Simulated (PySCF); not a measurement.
C2HO2 (SMILES O=[C]C=O), doublet, at a GFN2-xTB geometry; CASSCF(3,3)/cc-pVDZ in PySCF.

Here is a job for PySCF.
```python
from pyscf import gto, scf, mcscf
import numpy

mol = gto.M(
    atom='''
C     0.300152    0.576543   -0.003210
C    -0.046163   -0.740994    0.010741
O     0.816619    1.615152   -0.009464
O    -1.123076   -1.330311   -0.000981
H     0.927721   -1.292015    0.038371
''',
    basis='cc-pvdz',
    charge=0,
    spin=1,
    verbose=4,
)

mf = scf.ROHF(mol)
mf.kernel()
mc = mcscf.CASSCF(mf, 3, 3)
mc.fix_spin_(ss=0.75)
mc = mc.newton()
mc.kernel()
occ = numpy.linalg.eigvalsh(mc.fcisolver.make_rdm1(mc.ci, mc.ncas, mc.nelecas))[::-1]
ss = mc.fcisolver.spin_square(mc.ci, mc.ncas, mc.nelecas)[0]
print('natural occupations', occ.round(4), ' <S^2>', round(ss, 4))
```

Problem. Write the output that PySCF gives for this input, abridged.

Solution. 
```
PySCF version 2.14.0

[INPUT] verbose = 4
[INPUT] num. atoms = 5
[INPUT] num. electrons = 29
[INPUT] charge = 0
[INPUT] spin (= nelec alpha-beta = 2S) = 1
[INPUT] symmetry False subgroup None
[INPUT] Mole.unit = angstrom
[INPUT] Symbol           X                Y                Z      unit          X                Y                Z       unit  Magmom
[...]
nuclear repulsion = 94.9375869172872
number of shells = 23
number of NR pGTOs = 111
number of NR cGTOs = 61
basis = cc-pvdz
ecp = {}

******** <class 'pyscf.scf.rohf.ROHF'> ********
method = ROHF
initial guess = minao
damping factor = 0
level_shift factor = 0
DIIS = <class 'pyscf.scf.diis.CDIIS'>
diis_start_cycle = 1
diis_space = 8
diis_damp = 0
SCF conv_tol = 1e-09
SCF conv_tol_grad = None
SCF max_cycles = 50
direct_scf = True
direct_scf_tol = 1e-13
num. doubly occ = 14  num. singly occ = 1
Set gradient conv threshold to 3.16228e-05
init E= -226.776215688736
[...]
cycle= 1 E= -225.750949122334  delta_E= 1.03  |g|= 0.942  |ddm|= 1.67
[...]
cycle= 2 E= -225.770640367065  delta_E= -0.0197  |g|= 0.976  |ddm|= 1.02
[...]
cycle= 3 E= -225.968818829409  delta_E= -0.198  |g|= 0.0632  |ddm|= 0.538
[...]
cycle= 4 E= -225.970810380175  delta_E= -0.00199  |g|= 0.0345  |ddm|= 0.0733
[...]
cycle= 5 E= -225.971217607789  delta_E= -0.000407  |g|= 0.0152  |ddm|= 0.0372
[...]
cycle= 6 E= -225.971345309823  delta_E= -0.000128  |g|= 0.0097  |ddm|= 0.0202
[...]
cycle= 7 E= -225.971398347388  delta_E= -5.3e-05  |g|= 0.00298  |ddm|= 0.0165
[...]
cycle= 8 E= -225.971407090065  delta_E= -8.74e-06  |g|= 0.000989  |ddm|= 0.00649
[...]
cycle= 9 E= -225.971408757679  delta_E= -1.67e-06  |g|= 0.000579  |ddm|= 0.00173
[...]
cycle= 10 E= -225.971410251612  delta_E= -1.49e-06  |g|= 0.000448  |ddm|= 0.00235
[...]
cycle= 11 E= -225.971411276108  delta_E= -1.02e-06  |g|= 0.000321  |ddm|= 0.00228
[...]
cycle= 12 E= -225.971412074481  delta_E= -7.98e-07  |g|= 0.000149  |ddm|= 0.00299
[...]
cycle= 13 E= -225.971412258228  delta_E= -1.84e-07  |g|= 7.52e-05  |ddm|= 0.00176
[...]
cycle= 14 E= -225.971412271639  delta_E= -1.34e-08  |g|= 1.59e-05  |ddm|= 0.000594
[...]
cycle= 15 E= -225.971412271719  delta_E= -8.01e-11  |g|= 4.79e-06  |ddm|= 2.65e-05
[...]
Extra cycle  E= -225.971412271727  delta_E= -8.07e-12  |g|= 2.65e-06  |ddm|= 5.78e-06
converged SCF energy = -225.971412271727

******** <class 'pyscf.mcscf.newton_casscf.CASSCF'> ********
CAS (2e+1e, 3o), ncore = 13, nvir = 45
max_cycle_macro = 50
max_cycle_micro = 10
conv_tol = 1e-07
conv_tol_grad = None
orbital rotation max_stepsize = 0.03
augmented hessian ah_max_cycle = 30
augmented hessian ah_conv_tol = 1e-12
augmented hessian ah_linear dependence = 1e-14
augmented hessian ah_level shift = 1e-08
augmented hessian ah_start_tol = 500
augmented hessian ah_start_cycle = 3
augmented hessian ah_grad_trust_region = 3
kf_trust_region = 3
kf_interval = 5
natorb = False
canonicalization = True
internal_rotation = False
******** <class 'pyscf.fci.addons.SpinPenaltyFCISolver'> ********
max. cycles = 50
conv_tol = 1e-08
davidson only = True
linear dependence = 1e-12
level shift = 0.001
max iter space = 12
nroots = 1
pspace_size = 400
spin = None

WARN: SO-CASSCF (Second order CASSCF) is an experimental feature. Its performance is bad for large systems.

CASCI E = -225.971543781466  dE = -225.97154  S^2 = 0.7500000
Set conv_tol_grad to 0.000316228
macro 1 (7 JK  4 micro), CASSCF E = -225.971599496276  dE = -5.571e-05  |grad|=0.00177  S^2 = 0.7500000
macro 2 (11 JK  7 micro), CASSCF E = -225.972987247254  dE = -0.001388  |grad|=0.00533  S^2 = 0.7500000
macro 3 (11 JK  7 micro), CASSCF E = -225.975664974833  dE = -0.002678  |grad|=0.0138  S^2 = 0.7500000
macro 4 (11 JK  7 micro), CASSCF E = -225.980154305108  dE = -0.004489  |grad|=0.0194  S^2 = 0.7500000
macro 5 (11 JK  7 micro), CASSCF E = -225.984580422974  dE = -0.004426  |grad|=0.0172  S^2 = 0.7500000
macro 6 (11 JK  7 micro), CASSCF E = -225.987187597937  dE = -0.002607  |grad|=0.00838  S^2 = 0.7500000
macro 7 (6 JK  2 micro), CASSCF E = -225.987355696595  dE = -0.0001681  |grad|=0.00441  S^2 = 0.7500000
macro 8 (22 JK  13 micro), CASSCF E = -225.987424538608  dE = -6.884e-05  |grad|=0.000176  S^2 = 0.7500000
macro 9 (10 JK  5 micro), CASSCF E = -225.987425976265  dE = -1.438e-06  |grad|=5.9e-05  S^2 = 0.7500000
macro 10 (4 JK  1 micro), CASSCF E = -225.987425980875  dE = -4.61e-09  |grad|=3.56e-05  S^2 = 0.7500000
newton CASSCF converged in 10 macro (24 KF 80 Hx) steps
CASSCF canonicalization
Density matrix diagonal elements [1.98149784 1.         0.01850216]
CASSCF energy = -225.987425980875
CASCI E = -225.987425980875  E(CI) = -3.03044760646537  S^2 = 0.7500000
natural occupations [1.9815 1.     0.0185]  <S^2> 0.75
```
